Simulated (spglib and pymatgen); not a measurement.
Space group P-6 (No. 174); a = 7.009 Å, b = 7.009 Å, c = 3.676 Å, α = 90.00°, β = 90.00°, γ = 120.00°

```csv
atom,site,symmetry,x,y,z
Sc,1a,-6..,0.0000,0.0000,0.0000
P,1e,-6..,0.6667,0.3333,0.0000
P,3k,m..,0.1914,0.3736,0.5000
Rh,3j,m..,0.0655,0.5474,0.0000
Rh,3k,m..,0.3860,0.1845,0.5000
```

Problem. Can this crystal be polar, piezoelectric or chiral, and how many independent tensor components has it?

Solution. 
- Point group = -6
- Centre of inversion = no
- Chiral (Sohncke) group = no
- Spontaneous polarisation = forbidden
- Dielectric tensor = 2 independent; non-zero ε11, ε22, ε33
- Piezoelectric tensor = 2 independent; non-zero d11, d12, d16, d21, d22, d26
- Elastic tensor = 5 independent; non-zero C11, C12, C13, C22, C23, C33, C44, C55, C66

(Cartesian frame: a along x, b in the xy plane; Voigt indices.)

Coordinates from mp-1102147 of the Materials Project (computed, not measured). Analysis: spglib and pymatgen, 0.01 Å.
